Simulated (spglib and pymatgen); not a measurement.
## Nd$_{3}$CuSiS$_{7}$: a form to analyse

```yaml
crystal:
  lattice:
    - [10.19380, 0.00000, 0.00000]
    - [-5.09690, 8.82809, 0.00000]
    - [0.00000, 0.00000, 5.79347]
  atoms:
    - { symbol: Nd, position: [0.87538, 0.64330, 0.24745] }
    - { symbol: Nd, position: [0.23208, 0.87538, 0.74745] }
    - { symbol: Nd, position: [0.35670, 0.23208, 0.24745] }
    - { symbol: Nd, position: [0.12462, 0.35670, 0.74745] }
    - { symbol: Nd, position: [0.76792, 0.12462, 0.24745] }
    - { symbol: Nd, position: [0.64330, 0.76792, 0.74745] }
    - { symbol: Si, position: [0.33333, 0.66667, 0.33327] }
    - { symbol: Si, position: [0.66667, 0.33333, 0.83327] }
    - { symbol: Cu, position: [0.00000, 0.00000, 0.72105] }
    - { symbol: Cu, position: [0.00000, 0.00000, 0.22105] }
    - { symbol: S, position: [0.11234, 0.58788, 0.47716] }
    - { symbol: S, position: [0.52446, 0.11234, 0.97716] }
    - { symbol: S, position: [0.41212, 0.52446, 0.47716] }
    - { symbol: S, position: [0.88766, 0.41212, 0.97716] }
    - { symbol: S, position: [0.47554, 0.88766, 0.47716] }
    - { symbol: S, position: [0.58788, 0.47554, 0.97716] }
    - { symbol: S, position: [0.08747, 0.25190, 0.23270] }
    - { symbol: S, position: [0.83557, 0.08747, 0.73270] }
    - { symbol: S, position: [0.74810, 0.83557, 0.23270] }
    - { symbol: S, position: [0.91253, 0.74810, 0.73270] }
    - { symbol: S, position: [0.16443, 0.91253, 0.23270] }
    - { symbol: S, position: [0.25190, 0.16443, 0.73270] }
    - { symbol: S, position: [0.33333, 0.66667, 0.96846] }
    - { symbol: S, position: [0.66667, 0.33333, 0.46846] }
```

Task: Give the reciprocal lattice vectors (with 2π) and the volume of the Brillouin zone.

Result: rows in 1/Å:
```
0.6164  0.3559  0.0000
0.0000  0.7117  0.0000
0.0000  0.0000  1.0845
```

Zone volume 0.4758 Å⁻³.

Task: Reduce the Γ-centred 4×4×6 Monkhorst–Pack mesh by symmetry and time reversal: how many points are left?

Result: 16 of 96.

Task: Give a standard band path and its points in this reciprocal basis.

Result: One answer among several that fit: the path of Hinuma et al. (seekpath, lattice type hP2): Γ–M, M–K, K–Γ, Γ–A, A–L, L–H, H–A, L–M, H–K.

```csv
point,k1,k2,k3
Γ,0.0000,0.0000,0.0000
M,0.5000,0.0000,0.0000
K,0.3333,0.3333,0.0000
A,0.0000,0.0000,0.5000
L,0.5000,0.0000,0.5000
H,0.3333,0.3333,0.5000
```

The structure is the DFT-relaxed one (GGA, GGA+U or r2SCAN) of Materials Project entry mp-556975. Worked out with spglib and pymatgen to 0.01 Å.
